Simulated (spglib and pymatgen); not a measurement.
```cif
data_Cl4Cu4Se8
_chemical_formula_sum 'Cu4 Se8 Cl4'
_space_group_name_H-M_alt 'P 1'
_space_group_IT_number 1
_cell_length_a 7.70752
_cell_length_b 4.87355
_cell_length_c 11.59757
_cell_angle_alpha 90.000
_cell_angle_beta 114.812
_cell_angle_gamma 90.000
loop_
_space_group_symop_operation_xyz
  'x, y, z'
loop_
_atom_site_label
_atom_site_type_symbol
_atom_site_fract_x
_atom_site_fract_y
_atom_site_fract_z
_atom_site_occupancy
Cu1 Cu 0.82359 0.63834 0.75240 1
Cu2 Cu 0.17641 0.36166 0.24760 1
Cu3 Cu 0.17641 0.13834 0.74760 1
Cu4 Cu 0.82359 0.86166 0.25240 1
Se1 Se 0.69807 0.52962 0.34501 1
Se2 Se 0.30193 0.47038 0.65499 1
Se3 Se 0.30193 0.02962 0.15499 1
Se4 Se 0.69807 0.97038 0.84501 1
Se5 Se 0.41907 0.69235 0.34234 1
Se6 Se 0.58093 0.30765 0.65766 1
Se7 Se 0.58093 0.19235 0.15766 1
Se8 Se 0.41907 0.80765 0.84234 1
Cl1 Cl 0.08585 0.39011 0.88084 1
Cl2 Cl 0.91415 0.60989 0.11916 1
Cl3 Cl 0.91415 0.89011 0.61916 1
Cl4 Cl 0.08585 0.10989 0.38084 1
```

Q: Reduce this cell to its standard setting and name the space group.

A: Monoclinic, point group 2/m, Pearson symbol mP16; the primitive cell holds 16 atoms. Sites, in one of the equivalent choices of origin:

Space group P2₁/c (No. 14); a = 7.708 Å, b = 4.874 Å, c = 11.598 Å, α = γ = 90.00°, β = 114.81°

```tsv
atom	site	symmetry	x	y	z
Cu	4e	1	0.1764	0.3617	0.2476
Se	4e	1	0.3019	0.0296	0.1550
Se	4e	1	0.5809	0.1924	0.1577
Cl	4e	1	0.0858	0.1099	0.3808
```

Coordinates from mp-31038 of the Materials Project (computed, not measured). (spglib and pymatgen; tolerance 0.01 Å.)
